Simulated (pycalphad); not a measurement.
CALPHAD calculation (pycalphad, COST 507 light-alloy database (1999)), 1 atm. The database dates from 1999; later assessments differ in places, in temperatures and in the compounds included. Phase fractions are per mole of atoms.

### Question
Give the equilibrium state of Sn-46Zn (at.%) at 360 K.

### Answer
```
T = 360.00 K, P = 101325 Pa, N = 1 mol of atoms
G = -17007 J/mol, H = 1663 J/mol, S = 51.86 J/(mol K)  (SER reference)
chemical potentials (J/mol): Sn -18597, Zn -15141
phase             fraction      x(Sn)      x(Zn)
BCT_A5              0.5415     0.9973     0.0027
HCP_ZN              0.4585   2.47e-05     1.0000
```

### Question
Give the equilibrium state of Sn-46Zn (at.%) at 500 K.

### Answer
liquid, fraction 0.663, with 18.6 Zn at.%; hcp (Zn), fraction 0.337, with 99.93 Zn at.%.

HCP_ZN is hcp (Zn); BCT_A5 is bct (Sn).
